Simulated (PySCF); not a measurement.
Gas-phase reaction: 2 HF + O ⇌ 2 F + H2O

Energies from PySCF (xtb for GFN2), thermal terms from the rigid-rotor harmonic-oscillator model, ideal gas at 1 bar. The comparison is the NASA 1993 polynomial table, which mixes measured and estimated data. † marks an energy on the PBE0/def2-TZVP geometry and frequencies; other levels use their own. CCSD(T) freezes the core. Open shells (unrestricted): O (multiplicity 3, electronic degeneracy 9), F (multiplicity 2, electronic degeneracy 6); the rest are closed-shell singlets. GFN2 has no spin-polarisation term. Spin-orbit splitting is ignored; it lowers the true energy and changes the entropy of O, F. B3LYP is the form with VWN-RPA correlation. CCSD(T) isn't extrapolated to the basis-set limit; its ΔH°(298 K) is 193.6 kJ in def2-SVP and 212.1 kJ in def2-TZVPP. The harmonic model lacks anharmonicity and excited electronic states, which grow with temperature; levels with a mode under 35 cm⁻¹ are left out.

| level | ΔH°(298 K), kJ | minus table | ΔG°(1400 K), kJ |
|---|---|---|---|
| table | 212.9 | - | 215.8 |
| B3LYP/def2-TZVP† | 199.5 | -13.4 | 200.5 |
| CCSD(T)/def2-TZVPP† | 212.1 | -0.8 | 213.2 |
| GFN2-xTB | -245.1 | -458.0 | -243.5 |
| M06-2X/def2-TZVP† | 202.1 | -10.8 | 203.2 |
| PBE/def2-TZVP† | 208.0 | -4.9 | 209.0 |
| PBE0/def2-SVP† | 182.1 | -30.8 | 183.2 |
| PBE0/def2-TZVP | 196.2 | -16.7 | 197.3 |
| r2SCAN/def2-TZVP† | 196.2 | -16.7 | 197.2 |
| ωB97M-V/def2-TZVP† | 199.8 | -13.1 | 200.8 |
